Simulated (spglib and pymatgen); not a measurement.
Space group I-43d (No. 220); a = 9.9089 Å, b = 9.9089 Å, c = 9.9089 Å, α = 90.00°, β = 90.00°, γ = 90.00°

```json
[
 {"atom": "Er", "site": "12b", "symmetry": "-4..", "x": "0.1250", "y": "0.5000", "z": "0.2500"},
 {"atom": "Sb", "site": "16c", "symmetry": ".3.", "x": "0.1622", "y": "0.1622", "z": "0.1622"},
 {"atom": "Au", "site": "12a", "symmetry": "-4..", "x": "0.0000", "y": "0.2500", "z": "0.3750"}
]
```

Task: Generate every atomic position in the conventional cell.

Result: 40 atoms, in fractional coordinates:

```csv
atom,x,y,z
Er,0.0000,0.2500,0.8750
Er,0.0000,0.7500,0.6250
Er,0.1250,0.5000,0.2500
Er,0.2500,0.1250,0.5000
Er,0.2500,0.8750,0.0000
Er,0.3750,0.5000,0.7500
Er,0.5000,0.2500,0.1250
Er,0.5000,0.7500,0.3750
Er,0.6250,0.0000,0.7500
Er,0.7500,0.3750,0.5000
Er,0.7500,0.6250,0.0000
Er,0.8750,0.0000,0.2500
Sb,0.0878,0.4122,0.5878
Sb,0.0878,0.5878,0.9122
Sb,0.1622,0.1622,0.1622
Sb,0.1622,0.8378,0.3378
Sb,0.3378,0.1622,0.8378
Sb,0.3378,0.8378,0.6622
Sb,0.4122,0.4122,0.4122
Sb,0.4122,0.5878,0.0878
Sb,0.5878,0.0878,0.4122
Sb,0.5878,0.9122,0.0878
Sb,0.6622,0.3378,0.8378
Sb,0.6622,0.6622,0.6622
Sb,0.8378,0.3378,0.1622
Sb,0.8378,0.6622,0.3378
Sb,0.9122,0.0878,0.5878
Sb,0.9122,0.9122,0.9122
Au,0.0000,0.2500,0.3750
Au,0.0000,0.7500,0.1250
Au,0.1250,0.0000,0.7500
Au,0.2500,0.3750,0.0000
Au,0.2500,0.6250,0.5000
Au,0.3750,0.0000,0.2500
Au,0.5000,0.2500,0.6250
Au,0.5000,0.7500,0.8750
Au,0.6250,0.5000,0.2500
Au,0.7500,0.1250,0.0000
Au,0.7500,0.8750,0.5000
Au,0.8750,0.5000,0.7500
```

Structure: Materials Project mp-1105695, relaxed with DFT. By spglib and pymatgen, symprec 0.01 Å.
